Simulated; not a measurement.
Job for the program: R-r2SCAN/def2-TZVPPD on CH3Cl (SMILES CCl) with ghost functions, monomers drawn apart or pushed together. Files ending in .json are basis or fitting sets from the Basis Set Exchange.

Input for the program:
```yaml
crystal:
  periodic: [false, false, false]
  atoms:
    - {symbol: C, position_ang: [0.22277978, -0.56190962, -0.47450080]}
    - {symbol: Cl, position_ang: [1.74970957, -0.02133367, 0.29826443]}
    - {symbol: H, position_ang: [-0.60798262, -0.14350158, 0.08532873]}
    - {symbol: H, position_ang: [0.21503908, -0.20441436, -1.49965319]}
    - {symbol: H, position_ang: [0.19243453, -1.64683133, -0.44671035]}
basis:
  gaussian:
    orbitals: def2-TZVPPD.json
    ghost_atoms:
      - {symbol: As, position_ang: [-0.19039668, -0.06528937, 4.08909388]}
      - {symbol: H, position_ang: [-0.50240970, -1.28669028, 3.23192909]}
      - {symbol: H, position_ang: [-0.81753795, 0.88224030, 3.07293755]}
      - {symbol: H, position_ang: [-1.50718136, -0.20126811, 4.85325955]}
hamiltonian:
  xc: {name: r2SCAN}
scf: {lower_state_search: off}
```

The log:

```
WARN dft: RAYON_NUM_THREADS=1 ignored (pool sized by the plan → 1); use --threads N
Functional definition: r2SCAN
these checks for a lower state are left out or cut short: stability, starts, cluster_reference, orbital_swaps, neighbouring_geometries, increment
integrals: 0.17 GiB planned
1230 factors; their error is unknown
mean field: 1.11 GiB planned
mean field evaluation 1: about -13603.3333 eV, gradient 4.5e1 eV
mean field evaluation 2: about -13598.4309 eV, gradient 6.0e1 eV
mean field evaluation 4: about -13607.9082 eV, gradient 1.8e0 eV
mean field evaluation 8: about -13607.9157 eV, gradient 1.3e-1 eV
mean field evaluation 16: about -13607.8935 eV, gradient 5.0e-5 eV
mean field -13607.89351137 eV, -500.0808627813 hartree, gradient 3.1e-6 eV, S^2 0.000000; 0 other end points of the search recorded, 0 dependent functions left out
reference -13607.89352914 eV, -500.0808634344 hartree; 13, 13 occupied and 231, 231 virtual orbitals, 1230 factors
Total energy: -13607.89352914 eV, -500.0808634344 hartree
Checks for a lower state left out: stability, starts, cluster_reference, orbital_swaps, neighbouring_geometries, increment
```

The calculation finished and met its thresholds.

Cost: around 2.4 core-seconds (rough).
